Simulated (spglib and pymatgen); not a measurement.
YbGa$_{4}$Ni in Cmcm

Space group Cmcm (No. 63); a = 4.108 Å, b = 15.333 Å, c = 6.572 Å, α = 90.00°, β = 90.00°, γ = 90.00°

```json
[
 {"atom": "Yb", "site": "4c", "symmetry": "m2m", "x": "0.0000", "y": "0.6244", "z": "0.2500"},
 {"atom": "Ga", "site": "8f", "symmetry": "m..", "x": "0.0000", "y": "0.1857", "z": "0.5503"},
 {"atom": "Ga", "site": "4a", "symmetry": "2/m..", "x": "0.0000", "y": "0.0000", "z": "0.0000"},
 {"atom": "Ga", "site": "4c", "symmetry": "m2m", "x": "0.0000", "y": "0.4314", "z": "0.2500"},
 {"atom": "Ni", "site": "4c", "symmetry": "m2m", "x": "0.0000", "y": "0.2769", "z": "0.2500"}
]
```

Q: Do the factor-group analysis of the Γ-point phonons.

A: Point group mmm, 12 atoms in the primitive cell, 36 modes. Γ = 5Ag + 4B1g + B2g + 5B3g + 2Au + 7B1u + 7B2u + 5B3u. Acoustic: B1u + B2u + B3u. IR active: 6B1u + 6B2u + 4B3u. Raman active: 5Ag + 4B1g + B2g + 5B3g. Silent: 2Au. (Labels as in phonopy's character tables, standard setting.)

Coordinates from mp-12895 of the Materials Project (computed, not measured). By spglib and pymatgen, symprec 0.01 Å.
